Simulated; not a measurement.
A relaxation of cell and atoms of CdS (P6_3mc, 4 atoms in the cell) with the program.

Level of theory: PBEsol, PAW files made with PBE (plane waves).

The change in words: atoms on their sites; basis.ecutwfc: 420 eV → 295 eV; relax: default → cell and atoms. Reference geometry:
```xyz
4
Lattice="2.0762 -3.5961 0.0000 2.0762 3.5961 0.0000 0.0000 0.0000 6.7402" Properties=species:S:1:pos:R:3 pbc="T T T"
Cd     2.0762    -1.1987     3.4201
Cd     2.0762     1.1987     0.0000
S      2.0762    -1.1987     5.9111
S      2.0762     1.1987     2.5410
```

Reference input (self-consistent single point, DFT, PBEsol, plane waves, PAW files made with PBE): basis.ecutwfc = 420 eV; kpoints.mp_grid.grid = 7 7 4; hamiltonian.xc = pbesol; hamiltonian.pseudopotentials = {kind: paw} (the program's default PAW files); scf.occupations.method = fermi_dirac; scf.occupations.width = 0.02 eV. This run's input differs from it in these lines:

Input for the program:
```diff
@@ -7,3 +7,3 @@
   atoms:
-    - { symbol: Cd, position: [0.666667, 0.333333, 0.507418] }
+    - { symbol: Cd, position: [0.666667, 0.333333, 0.500000] }
     - { symbol: Cd, position: [0.333333, 0.666667, 0.000000] }
@@ -12,3 +12,3 @@
 basis:
-  ecutwfc: 420.0 eV
+  ecutwfc: 295.0 eV
 kpoints:
@@ -25,2 +25,4 @@
     width: 0.02 eV
+relax:
+  cell: {}
 output:
```

Output (repeated stretches shortened):

```
   [... SCF lines of the steps left out ...]
relax step   1: F+E_penalty+E_count = -18140.36198344 eV  Δ(F+E_penalty+E_count) = +0.000e0 eV  max|allowed force component| = 3.062e-3 eV/Å  Δτ_max = 0.0000 Å  P = -1.005 GPa  Ω = 100.648 Å³  (8 SCF iters, dr2 threshold 1.00e-7 eV, accepted)
relax step   2: F+E_penalty+E_count = -18140.40593410 eV  Δ(F+E_penalty+E_count) = -4.395e-2 eV  max|allowed force component| = 1.117e-3 eV/Å  Δτ_max = 0.0007 Å  P = +0.612 GPa  Ω = 98.871 Å³  energy of the carried Pulay correction = +4.168e-2 eV  [...]
   [... lines left out ...]
relax step   8: F+E_penalty+E_count = -18140.36869982 eV  Δ(F+E_penalty+E_count) = -2.806e-3 eV  max|allowed force component| = 2.434e-4 eV/Å  Δτ_max = 0.0003 Å  P = -0.007 GPa  Ω = 98.955 Å³  energy of the carried Pulay correction = +2.769e-3 eV  [...]
relax step   9: F+E_penalty+E_count = -18140.36631262 eV  Δ(F+E_penalty+E_count) = +2.387e-3 eV  max|allowed force component| = 1.337e-4 eV/Å  Δτ_max = 0.0000 Å  P = -0.017 GPa  Ω = 98.955 Å³  stress off target by 1.95e-2 GPa  SCF on the basis [...]
basis re-selected at this cell: Δ(F+E_penalty+E_count) = +2.387e-3 eV, ΔP = -0.010 GPa vs the last step
the relaxation is at rest under the 12 symmetry operations that the run kept from its start: a minimum is not shown …
Free energy (F): -18140.366313 eV
Internal energy: -18140.366313 eV  (E = F + TS)
E sigma→0 (E₀):  -18140.366313 eV
Fermi energy:    7.395002 eV
--- Forces (eV/Å), atoms counted from 1 ---
  atom   1  Cd    -0.00000000    -0.00000000     0.00013386
  atom   2  Cd     0.00000000     0.00000000     0.00013386
   [... lines left out ...]
  cell:  # Å, volume = 98.9545 Å³
   [... lines left out ...]
  atoms:
    - { symbol: Cd, position: [0.6666666666666666, 0.33333333333333337, 0.5002177533093071] }
    - { symbol: Cd, position: [0.33333333333333337, 0.6666666666666666, 0.00021775330930700235] }
    - { symbol: S, position: [0.6666666666666666, 0.33333333333333337, 0.8767822466906932] }
    - { symbol: S, position: [0.33333333333333337, 0.6666666666666666, 0.37678224669069305] }
```

The run converged. 

Summary of the result:
```
Property                                                                                               Result
------------------------------------------------  -----------------------------------------------------------
Free energy E − TS (on the zero of these files)                                                -18140.3663 eV
Top of the valence band (on the code's own zero)                                                      6.83 eV
Gap on the k-point mesh                                                                               1.11 eV
Pressure                                                                                            -0.02 GPa
Final cell                                        a = b = 4.1259 Å, c = 6.7122 Å, α = β = 90.00°, γ = 120.00°
Final volume per atom                                                                                24.74 Å³
Relaxation steps                                                                                            9
```

The starting cell has typed, rounded lattice constants, without a prior relaxation at this level. Its lattice was rescaled by up to half a per cent. The relaxation keeps the symmetry of its start, so its end need not be a minimum. The program's pressure includes its estimate of the finite-basis (Pulay) stress. Without the estimate this run gives -3.82 GPa. The cutoff lies below the one recommended for these files.

Cost on one core of a shared machine: roughly 30 s.
